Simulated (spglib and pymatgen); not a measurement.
```yaml
crystal:
  lattice:
    - [0.00000, 4.22869, 4.22869]
    - [4.22869, 0.00000, 4.22869]
    - [4.22869, 4.22869, 0.00000]
  atoms:
    - { symbol: K, position: [0.25000, 0.25000, 0.25000] }
    - { symbol: K, position: [0.75000, 0.75000, 0.75000] }
    - { symbol: Na, position: [0.50000, 0.50000, 0.50000] }
    - { symbol: Fe, position: [0.00000, 0.00000, 0.00000] }
    - { symbol: F, position: [0.76829, 0.76829, 0.23171] }
    - { symbol: F, position: [0.23171, 0.23171, 0.76829] }
    - { symbol: F, position: [0.23171, 0.76829, 0.76829] }
    - { symbol: F, position: [0.76829, 0.23171, 0.23171] }
    - { symbol: F, position: [0.76829, 0.23171, 0.76829] }
    - { symbol: F, position: [0.23171, 0.76829, 0.23171] }
```

### Question
Give the reciprocal lattice vectors (with 2π) and the volume of the Brillouin zone.

### Answer
rows in 1/Å:
```
-0.7429   0.7429   0.7429
 0.7429  -0.7429   0.7429
 0.7429   0.7429  -0.7429
```

Zone volume 1.640 Å⁻³.

### Question
Reduce the Γ-centred 7×7×7 Monkhorst–Pack mesh by symmetry and time reversal: how many points are left?

### Answer
20 of 343.

Structure: Materials Project mp-558674, relaxed with DFT. Analysis: spglib and pymatgen, 0.01 Å.
